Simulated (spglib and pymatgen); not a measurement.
An unreduced description of a crystal follows.

```xyz
28
Lattice="-10.1969 0.0000 0.0000 0.0000 -6.0255 -4.7628 10.1969 0.0000 4.7628" Properties=species:S:1:pos:R:3 pbc="T T T"
Co     4.9598    -2.3231     1.3610
Co    -0.1387    -2.3231    -1.2078
Co     5.4839    -5.3358    -1.0204
Co     0.3854    -5.3358    -3.5892
Li     7.7711    -3.8294     1.2673
Li     2.6726    -3.8294    -1.1141
Li    -2.4258    -0.8167     1.2673
Li     2.6726    -0.8167     3.6487
O      1.6555    -2.3231     2.3841
O     -4.0803    -1.0868    -0.0236
O     -1.9126    -2.3231    -0.1488
O     -4.0803    -3.5593    -0.0236
O      3.1858    -2.3231     0.3020
O      1.0182    -3.5593     0.1768
O      1.0182    -1.0868     0.1768
O     -5.8699    -4.0996    -2.4050
O     -0.7714    -4.0996    -2.2046
O      6.7539    -2.3231     2.5318
O      2.1594    -5.3358    -2.5302
O      4.3271    -0.5466     2.3578
O      8.7882    -5.3358     0.0027
O      3.6898    -5.3358     0.1505
O     -2.9391    -5.3358    -2.0794
O     -0.7714    -0.5466     2.5582
P     -1.4780    -5.3358    -1.5341
P     -6.5765    -5.3358    -3.0755
P      1.7248    -2.3231     0.8473
P     -3.3737    -2.3231    -0.6941
```

Task: Find the space group, the conventional cell and the occupied Wyckoff positions.

Result: Orthorhombic, point group mmm, Pearson symbol oP28; the primitive cell holds 28 atoms. Sites, in one of the equivalent choices of origin:

Space group Pnma (No. 62); a = 10.197 Å, b = 6.026 Å, c = 4.763 Å, α = β = γ = 90.00°

```
atom  site  symmetry       x       y       z
----  ----  --------  ------  ------  ------
Li      4b        -1  0.0000  0.0000  0.5000
Co      4c       .m.  0.2757  0.2500  0.4803
P       4c       .m.  0.0929  0.2500  0.9118
O       4c       .m.  0.0997  0.2500  0.2345
O       4c       .m.  0.0503  0.7500  0.2027
O       8d         1  0.1623  0.0448  0.7710
```

The structure is the DFT-relaxed one (GGA, GGA+U or r2SCAN) of Materials Project entry mp-18915. Worked out with spglib and pymatgen to 0.01 Å.
